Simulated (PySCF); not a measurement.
Gas-phase reaction: TaOCl3 + 2 ClO ⇌ TaCl5 + 3 O

Energies from PySCF, thermal terms from the rigid-rotor harmonic-oscillator model, ideal gas at 1 bar. † marks an energy on the PBE0/def2-TZVP geometry and frequencies; other levels use their own. Open shells (unrestricted): ClO (multiplicity 2, electronic degeneracy 4), O (multiplicity 3, electronic degeneracy 9); the rest are closed-shell singlets. Spin-orbit splitting is ignored; it lowers the true energy and changes the entropy of ClO, O. B3LYP is the form with VWN-RPA correlation. Ta: scalar-relativistic def2 core potential, no spin-orbit coupling. The harmonic model lacks anharmonicity and excited electronic states, which grow with temperature; levels with a mode under 35 cm⁻¹ are left out. Soft modes under 120 cm⁻¹ make the harmonic entropy rough for TaOCl3, TaCl5.

| level | ΔE electronic, kJ | ΔH°(298 K), kJ | ΔS°(298 K), J/K | ΔG°(1200 K), kJ |
|---|---|---|---|---|
| B3LYP/def2-TZVP† | 581 | 576 | 76 | 467 |
| BLYP/def2-TZVP† | 675 | 670 | 76 | 562 |
| M06-2X/def2-TZVP† | 539 | 534 | 76 | 425 |
| PBE/def2-TZVP† | 696 | 691 | 76 | 582 |
| PBE0/def2-QZVP† | 560 | 555 | 76 | 447 |
| PBE0/def2-SVP† | 487 | 482 | 76 | 373 |
| PBE0/def2-TZVP | 553 | 548 | 76 | 440 |
| ωB97M-V/def2-TZVP† | 551 | 546 | 76 | 438 |
| ωB97X-V/def2-TZVP† | 566 | 561 | 76 | 452 |
ΔH° is lowest at PBE0/def2-SVP† and highest at PBE/def2-TZVP†. No reference value is set beside these.
